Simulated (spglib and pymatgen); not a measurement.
```cif
data_Al2Be2La6S14
_chemical_formula_sum 'La6 Be2 Al2 S14'
_space_group_name_H-M_alt 'P63'
_space_group_IT_number 173
_space_group_name_Hall 'P 6c'
_cell_length_a 10.21682
_cell_length_b 10.21682
_cell_length_c 5.93517
_cell_angle_alpha 90.000
_cell_angle_beta 90.000
_cell_angle_gamma 120.000
loop_
_atom_site_label
_atom_site_type_symbol
_atom_site_symmetry_multiplicity
_atom_site_Wyckoff_symbol
_atom_site_fract_x
_atom_site_fract_y
_atom_site_fract_z
_atom_site_occupancy
La1 La 6 c 0.39071 0.25312 0.24958 1
Be1 Be 2 b 0.33333 0.66667 0.16233 1
Al1 Al 2 a 0.00000 0.00000 0.01016 1
S1 S 6 c 0.07564 0.21685 0.26644 1
S2 S 6 c 0.11303 0.59331 0.03418 1
S3 S 2 b 0.66667 0.33333 0.01590 1
```

### Question
Compute the powder pattern for Co Kα radiation (λ = 1.79026 Å).

### Answer
Simulated powder pattern, Co Kα, λ = 1.79026 Å (kinematic, ideal powder, no thermal factors, no anomalous dispersion; the 30 strongest lines at most, above 1 %, up to 2θ = 90°):

```csv
2θ (°),I/Imax (%),hkl
20.93,83,(1 0 -1 1)
23.35,14,(2 0 -2 0)
26.73,67,(1 1 -2 1)
29.23,100,(2 0 -2 1)
31.05,78,(1 2 -3 0)+(2 1 -3 0)
35.11,28,(0002)
35.78,36,(2 1 -3 1)+(1 2 -3 1)
39.62,77,(3 0 -3 1)
40.83,26,(1 1 -2 2)
42.60,34,(2 0 -2 2)
42.79,29,(3 1 -4 0)+(1 3 -4 0)
46.50,78,(3 1 -4 1)+(1 3 -4 1)
47.57,78,(1 2 -3 2)+(2 1 -3 2)
55.24,38,(4 1 -5 0)+(1 0 -1 3)
55.56,28,(3 2 -5 1)+(2 3 -5 1)
56.50,20,(3 1 -4 2)+(1 3 -4 2)
58.36,35,(1 4 -5 1)+(4 1 -5 1)
59.42,16,(2 0 -2 3)
64.73,11,(2 4 -6 0)+(4 2 -6 0)
66.02,11,(3 0 -3 3)
67.16,10,(1 4 -5 2)+(4 1 -5 2)
71.07,24,(3 1 -4 3)+(1 3 -4 3)
75.83,19,(2 4 -6 2)+(4 2 -6 2)
78.37,20,(3 2 -5 3)+(2 5 -7 0)
78.63,15,(4 3 -7 1)+(3 4 -7 1)
80.75,14,(1 4 -5 3)+(4 1 -5 3)
82.60,13,(1 2 -3 4)+(2 1 -3 4)
85.74,20,(6 1 -7 1)+(1 6 -7 1)
86.52,11,(3 4 -7 2)+(4 3 -7 2)
88.87,13,(5 2 -7 2)+(2 5 -7 2)
```

The structure is the DFT-relaxed one (GGA, GGA+U or r2SCAN) of Materials Project entry mp-1192025. Analysis: spglib and pymatgen, 0.01 Å.
